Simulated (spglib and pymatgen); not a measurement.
LiTbS$_{2}$: one structure

Input:

```
CELL_PARAMETERS angstrom
      1.96019     1.13172     6.13980
     -1.96019     1.13172     6.13980
      0.00000    -2.26343     6.13980
ATOMIC_POSITIONS crystal
  Li 0.00000 0.00000 0.00000
  Tb 0.50000 0.50000 0.50000
  S  0.74944 0.74944 0.74944
  S  0.25056 0.25056 0.25056
```

Problem. Reduce this cell to its standard setting and name the space group.

Solution. Trigonal, point group -3m, Pearson symbol hR4; the primitive cell holds 4 atoms. Sites, in one of the equivalent choices of origin:

Space group R-3m, hexagonal axes (No. 166); a = 3.920 Å, b = 3.920 Å, c = 18.419 Å, α = 90.00°, β = 90.00°, γ = 120.00°

```json
[
 {"atom": "Li", "site": "3a", "symmetry": "-3m", "x": "0.0000", "y": "0.0000", "z": "0.0000"},
 {"atom": "Tb", "site": "3b", "symmetry": "-3m", "x": "0.0000", "y": "0.0000", "z": "0.5000"},
 {"atom": "S", "site": "6c", "symmetry": "3m", "x": "0.0000", "y": "0.0000", "z": "0.2506"}
]
```

The structure is the DFT-relaxed one (GGA, GGA+U or r2SCAN) of Materials Project entry mp-1222297. By spglib and pymatgen, symprec 0.01 Å.
